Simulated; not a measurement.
# Linear against cross conjugation between Au (111), adatom

Pairs of molecules of like size differ in where the contacts sit on the π system, or in a carbonyl that crosses it. How much conductance does the cross-conjugated partner lose?

How it was computed: unnamed code, plane waves with PAW datasets, PBE, no spin-orbit coupling. The bridge and the tips are relaxed, the rest of the electrodes held; T(E) comes from matching to semi-infinite leads, and G is the program's own average at 300 K. Faces are 3×3 cells. The error column is the largest term of the program's estimate.

The runs side by side:

```
                                              pair  G, linear (G₀)  G, cross (G₀)  ratio  error terms (%)
            benzene, para against meta; amine ends           0.026         0.0022     12            41/20
         benzene, para against meta; thiolate ends            0.54          0.038     14            29/35
diethynylbenzene, para against meta; thiolate ends            0.56          0.014     39            15/46
      anthracene against anthraquinone; amine ends           0.012         2.9e-4     40           21/342
   anthracene against anthraquinone; thiolate ends            0.37         0.0085     44            67/45
          naphthalene, 2,6 against 2,7; amine ends           0.013         0.0013     11           96/112
          naphthalene, 1,5 against 2,7; amine ends          0.0046         0.0013    3.6           30/112
```

**Reading.** The linearly conjugated partner conducts better in 7 of 7 pairs, by a factor of 3.6 (naphthalene, 1,5 against 2,7; amine ends) to 44 (anthracene against anthraquinone; thiolate ends). Hückel theory expects paths through filled and empty levels to cancel for the second member of each pair. A ratio at the Fermi level doesn't prove that: it also holds the places of the two molecules' nearest resonances and the torsion of the Au–S bonds against the rings, which differs between partners, as does the strain with which a bent molecule fits the gap.

Caveats: One built geometry a row, whose anchor torsions and contact lengths can move G severalfold; rows with an error term over 50 % are rough, and junctions over 400 %, saturated chains with a gauche kink, phenylene ethynylenes twisted by over 30°, acetylide ends, chain electrodes and runs without the program's own G are left out. Semilocal functionals put frontier levels too near the Fermi level, so values are too high as a rule, most of all where a resonance reaches the Fermi level. Runs on some systems are kept out of this data set and are not in the table, so it may lack members of the series.

Wall times in the study that this comes from, which may hold more runs than are used here (SCF, transmission and DOS, PBE, k-mesh 4×4×1, cutoff 420 eV), on shared hosts:

| formula | atoms | hardware | runs | wall time |
| --- | --- | --- | --- | --- |
| H4Au37C3N | 90 | 1 × NVIDIA GB200 (shared by up to 2 runs) with 16 threads of Arm Neoverse V2 | 2 | 3 to 9.2 min each |
| H2Au37C3S | 86 | 1 × NVIDIA GB200 (shared by up to 2 runs) with 16 threads of Arm Neoverse V2 | 1 | 3.1 min |
| H2Au37C3S | 86 | 1 × NVIDIA GB200 with 16 threads of Arm Neoverse V2 | 1 | 7.7 min |
| H2Au37C5S | 90 | 1 × NVIDIA GB200 with 16 threads of Arm Neoverse V2 | 2 | 7.3 to 8.4 min each |
| H6Au37C7N | 102 | 1 × NVIDIA GB200 (shared by up to 2 runs) with 16 threads of Arm Neoverse V2 | 1 | 13 min |
| H5Au37C7NO | 102 | 1 × NVIDIA GB200 (shared by up to 2 runs) with 16 threads of Arm Neoverse V2 | 1 | 13 min |
| H4Au37C7S | 98 | 1 × NVIDIA GB200 with 16 threads of Arm Neoverse V2 | 1 | 7.8 min |
| H3Au37C7SO | 98 | 1 × NVIDIA GB200 with 16 threads of Arm Neoverse V2 | 1 | 8.1 min |
| H5Au37C5N | 96 | 1 × NVIDIA GB200 (shared by up to 2 runs) with 16 threads of Arm Neoverse V2 | 3 | 9.8 to 11 min each |

[Logs are printed without paths, hosts, clocks, repeated set-up lines and the standing remarks that a program may print on its own settings, such as how far it seeks lower states.]
